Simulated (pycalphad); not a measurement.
**Phase fractions of Sn-4.6Al (at.%)**

Source of the numbers: pycalphad with the COST 507 light-alloy database (1999); pressure 1 atm. These are 1990s assessments: newer ones move some temperatures and phases. Amounts are mole fractions of atoms.

```csv
T (°C),LIQUID,FCC_A1,BCT_A5
307,1.000,-,-
287,0.993,0.007,-
267,0.985,0.015,-
247,0.978,0.022,-
227,-,0.037,0.963
207,-,0.039,0.961
187,-,0.040,0.960
167,-,0.042,0.958
147,-,0.043,0.957
127,-,0.044,0.956
107,-,0.045,0.955
87,-,0.045,0.955
67,-,0.045,0.955
47,-,0.046,0.954
27,-,0.046,0.954
```

FCC_A1 is fcc; BCT_A5 is bct (Sn).
